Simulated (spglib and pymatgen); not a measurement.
```cif
data_Pr2Ru2Si4
_chemical_formula_sum 'Pr2 Si4 Ru2'
_space_group_name_H-M_alt 'P21/m'
_space_group_IT_number 11
_space_group_name_Hall '-P 2yb'
_cell_length_a 4.49850
_cell_length_b 4.09543
_cell_length_c 8.32232
_cell_angle_alpha 90.000
_cell_angle_beta 102.265
_cell_angle_gamma 90.000
loop_
_atom_site_label
_atom_site_type_symbol
_atom_site_symmetry_multiplicity
_atom_site_Wyckoff_symbol
_atom_site_fract_x
_atom_site_fract_y
_atom_site_fract_z
_atom_site_occupancy
Pr1 Pr 2 e 0.59021 0.25000 0.20161 1
Si1 Si 2 e 0.33097 0.25000 0.50674 1
Si2 Si 2 e 0.03815 0.75000 0.09257 1
Ru1 Ru 2 e 0.11956 0.75000 0.38832 1
```

**Question.** Which lines does a powder of this crystal give with Fe Kα radiation (λ = 1.93735 Å)?

**Answer.** Simulated powder pattern, Fe Kα, λ = 1.93735 Å (kinematic, ideal powder, no thermal factors, no anomalous dispersion; the 30 strongest lines at most, above 1 %, up to 2θ = 90°):

```tsv
2θ (°)	I/Imax (%)	hkl
13.68	34	(001)
26.26	24	(-1 0 1)
27.56	11	(002)
30.71	13	(011)
37.72	54	(110)
38.29	100	(-1 1 1)
39.23	75	(012)
41.86	56	(102)
41.87	10	(003)
42.24	75	(111)
43.77	19	(-1 1 2)
44.41	67	(-1 0 3)
50.75	62	(013)
51.12	42	(-2 0 1)
56.47	48	(020)
57.42	11	(201)
61.62	23	(-2 1 2)
64.27	9.5	(014)
64.75	20	(211)
68.92	12	(104)
72.71	23	(122)
72.73	9.2	(212)
74.52	30	(-1 2 3)
75.66	15	(114)
77.05	18	(-2 1 4)
78.87	13	(-1 1 5)
79.62	24	(-2 2 1)
83.66	14	(213)
88.03	8.8	(-3 1 2)
89.20	19	(310)
```

Structure: Materials Project mp-31083, relaxed with DFT. Worked out with spglib and pymatgen to 0.01 Å.
